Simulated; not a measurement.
**Habitual settings against a tight run: CdCu3 (P1, 4 atoms in the cell)**

Self-consistent single point.

```yaml
crystal:
  lattice:
    - [3.82570, 0.00000, 0.00000]
    - [0.00000, 3.82570, 0.00000]
    - [0.00000, 0.00000, 3.82570]
  atoms:
    - { symbol: Cd, position: [0.99702, 0.00649, 0.00791] }
    - { symbol: Cu, position: [0.00097, 0.50600, 0.48372] }
    - { symbol: Cu, position: [0.52741, 0.98794, 0.52116] }
    - { symbol: Cu, position: [0.47459, 0.49957, 0.98722] }
```

Level of theory: PBEsol, default PAW files made with PBE (plane waves).

Base settings: basis.ecutwfc = 420 eV; kpoints.mp_grid.grid = 8 8 8; hamiltonian.xc = pbesol; hamiltonian.pseudopotentials = {kind: paw} (the program's default PAW files); scf.occupations.method = methfessel_paxton; scf.occupations.width = 0.136 eV.

Tight run (finer mesh or higher cutoff; not a proven limit): basis.ecutwfc: 420 eV → 590 eV; kpoints.mp_grid.grid: 8 8 8 → 11 11 11; scf.convergence.dr2_threshold: default (1e-07 eV) → 1e-09 eV. It gave Fermi level (on the code's own zero) 16.03 eV; pressure -4.93 GPa; largest force (vector length) 0.722 eV/Å.

Quick runs, as changes from the base:
- A: the base itself
- B: basis.ecutwfc: 420 eV → 250 eV; kpoints.mp_grid.grid: 8 8 8 → 1 1 1; scf.occupations.method: methfessel_paxton → fermi_dirac; scf.occupations.width: 0.136 eV → 0.5 eV; kpoints.mp_grid.shift: default → 0.5 0.5 0.5
- C: basis.ecutwfc: 420 eV → 295 eV; kpoints.mp_grid.grid: 8 8 8 → 4 4 4; scf.occupations.method: methfessel_paxton → cold; scf.occupations.width: 0.136 eV → 0.5 eV; kpoints.mp_grid.shift: default → 0.5 0.5 0.5; scf.convergence.dr2_threshold: default (1e-07 eV) → 0.0001 eV
- D: basis.ecutwfc: 420 eV → 210 eV; scf.occupations.method: methfessel_paxton → fermi_dirac; scf.occupations.width: 0.136 eV → 0.2 eV; kpoints.mp_grid.shift: default → 0.5 0.5 0.5
- E: basis.ecutwfc: 420 eV → 295 eV
- F: basis.ecutwfc: 420 eV → 250 eV; kpoints.mp_grid.grid: 8 8 8 → 3 3 3

Energies are extrapolated to zero smearing width, which holds to low order in the width alone.

The count of work is k-points × plane waves × bands × iterations; it is no time. 

Pressures in the table are the program's without its Pulay estimate, at a fixed set of plane waves; the tight run's value above holds the estimate.

The starting cell comes from a database of computed structures (which also holds hypothetical and non-ambient phases and stackings), without a prior relaxation at this level. Its atoms were displaced at random from the sites of space group no. 221. Spin polarisation is off. In the base run, with a pressure of about -5 GPa the cell is away from its equilibrium volume at this level.

```csv
run,energy less tight (meV/atom),pressure less tight (GPa),largest miss in a force vector (eV/Å),count of work / tight
A,8.5,0.02,0.012,0.20
B,5705.7,-206.50,0.089,0.00039
C,269.5,-31.70,0.061,0.0097
D,10429.4,-598.23,0.961,0.075
E,301.1,-32.23,0.072,0.11
F,2413.8,-172.46,0.246,0.0050
```

Among the runs at the tight run's level, the energy misses run from 8.5 to 10429.4 meV/atom.

Keys are those of the program.
